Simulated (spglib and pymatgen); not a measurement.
Simulated powder pattern, Cu Kα1, λ = 1.54056 Å (kinematic, ideal powder, no thermal factors, no anomalous dispersion; the 14 strongest lines at most, above 1 %, up to 2θ = 90°):

```tsv
2θ (°)	I/Imax (%)
18.69	64
24.24	100
28.69	61
30.78	20
37.90	7.9
45.50	77
49.66	13
53.51	8.0
58.30	11
64.12	12
65.12	23
67.49	10.0
69.62	8.6
78.08	10
```

Q: To which candidate does the pattern belong?
(A) KAsF6, R-3m, hexagonal axes (No. 166), a = b = 7.3376 Å, c = 7.1297 Å, α = β = 90.00°, γ = 120.00°
(B) K4HgAs2, R-3m, hexagonal axes (No. 166), a = b = 5.7631 Å, c = 27.8645 Å, α = β = 90.00°, γ = 120.00°
(C) KMgF3, Pm-3m (No. 221), a = b = c = 3.9785 Å, α = β = γ = 90.00°
(D) KCaF3, Pm-3m (No. 221), a = b = c = 4.4817 Å, α = β = γ = 90.00°

A: A, KAsF6, R-3m, hexagonal axes (No. 166), a = b = 7.3376 Å, c = 7.1297 Å, α = β = 90.00°, γ = 120.00°

Other candidates: KMgF3, DFT-relaxed, Materials Project mp-3448; K4HgAs2, DFT-relaxed, Materials Project mp-29484; KCaF3, DFT-relaxed, Materials Project mp-4950.

Structure: Materials Project mp-7569, relaxed with DFT. Analysis: spglib and pymatgen, 0.01 Å.
